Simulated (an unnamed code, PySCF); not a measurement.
Molecule: NaH, charge 0, multiplicity 1. SMILES: [NaH]
Coordinates optimised at B3LYP-D3(BJ)/def2-TZVP (unnamed code):
```
Na
H 1 1.8820
```

Quantity: atomisation energy (electronic, to ground-state atoms), in eV. Correlated levels leave the core frozen unless marked. Open shells are spin-unrestricted. Spin-orbit coupling is left out. Non-relativistic. The coupled-cluster limit lacks core correlation, which all-electron functionals hold. CBS marks a two-point X^-3 extrapolation of the correlation energy; Hartree-Fock from the larger set.

```csv
level,program,atomisation energy (eV)
HF-D4/def2-TZVPD,PySCF + dftd4,0.99
BLYP-D3(BJ)/def2-TZVPD,unnamed code + dftd3,2.02
BLYP/def2-TZVPD,unnamed code,2.00
BP86-D4/def2-TZVPD,PySCF + dftd4,2.04
```

Question: Predict the CCSD(T)/CBS(def2-TZVPPD,def2-QZVPPD) result (unnamed code).

Answer: 1.97 eV, so BP86-D4/def2-TZVPD differs from it by 0.07 eV.
